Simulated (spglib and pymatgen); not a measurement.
Eu$_{2}$Zn$_{2}$P$_{3}$ structure problem

Space group C2/m (No. 12); a = 15.493 Å, b = 4.102 Å, c = 11.475 Å, α = γ = 90.00°, β = 126.56°

```tsv
atom	site	symmetry	x	y	z
Eu	4i	m	0.2700	0.0000	0.6669
Eu	4i	m	0.3919	0.0000	0.0484
Zn	4i	m	0.0413	0.0000	0.3163
Zn	4i	m	0.4096	0.0000	0.3482
P	4i	m	0.0722	0.0000	0.1189
P	4i	m	0.1524	0.0000	0.7979
P	4i	m	0.3870	0.0000	0.5398
```

Task: List the strongest reflections for Co Kα radiation (λ = 1.79026 Å).

Result: Simulated powder pattern, Co Kα, λ = 1.79026 Å (kinematic, ideal powder, no thermal factors, no anomalous dispersion; the 30 strongest lines at most, above 1 %, up to 2θ = 90°):

| 2θ (°) | I/Imax (%) | hkl |
|---|---|---|
| 24.98 | 15 | (201) |
| 26.57 | 26 | (110) |
| 26.85 | 33 | (-1 1 1) |
| 26.86 | 18 | (-4 0 2) |
| 27.29 | 19 | (-2 0 3) |
| 28.10 | 40 | (-4 0 1) |
| 32.57 | 100 | (-3 1 1) |
| 33.88 | 64 | (003) |
| 35.74 | 36 | (310) |
| 36.97 | 24 | (-4 0 4) |
| 37.66 | 79 | (-3 1 3) |
| 38.22 | 80 | (112) |
| 42.03 | 58 | (311) |
| 42.52 | 28 | (-5 1 2) |
| 43.52 | 54 | (-6 0 4) |
| 44.80 | 76 | (-3 1 4) |
| 44.89 | 16 | (-6 0 1) |
| 47.57 | 19 | (113) |
| 51.14 | 17 | (600) |
| 51.26 | 15 | (402) |
| 51.75 | 58 | (020) |
| 53.86 | 19 | (-3 1 5) |
| 56.27 | 27 | (-7 1 2) |
| 59.42 | 15 | (-7 1 5)+(601) |
| 61.36 | 16 | (-2 0 6) |
| 63.30 | 22 | (023) |
| 69.74 | 17 | (-9 1 3) |
| 69.87 | 27 | (-6 2 4) |
| 71.94 | 25 | (314) |
| 86.18 | 18 | (910) |

Coordinates from mp-1104145 of the Materials Project (computed, not measured). Analysis: spglib and pymatgen, 0.01 Å.
